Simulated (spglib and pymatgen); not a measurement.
# Ga3Co in P4₂/mnm

Space group P4₂/mnm (No. 136); a = 6.181 Å, b = 6.181 Å, c = 6.394 Å, α = 90.00°, β = 90.00°, γ = 90.00°

```csv
atom,site,symmetry,x,y,z
Ga,4c,2/m..,0.0000,0.5000,0.0000
Ga,8j,..m,0.1517,0.1517,0.2430
Co,4g,m.2m,0.3441,0.3441,0.5000
```

Task: Do the factor-group analysis of the Γ-point phonons.

Result: Point group 4/mmm, 16 atoms in the primitive cell, 48 modes. Γ = 3A1g + 2A2g + 2B1g + 3B2g + 4Eg + 2A1u + 4A2u + 4B1u + 2B2u + 9Eu. Acoustic: A2u + Eu. IR active: 3A2u + 8Eu. Raman active: 3A1g + 2B1g + 3B2g + 4Eg. Silent: 2A2g + 2A1u + 4B1u + 2B2u. (Labels as in phonopy's character tables, standard setting.)

Coordinates from mp-20559 of the Materials Project (computed, not measured). By spglib and pymatgen, symprec 0.01 Å.
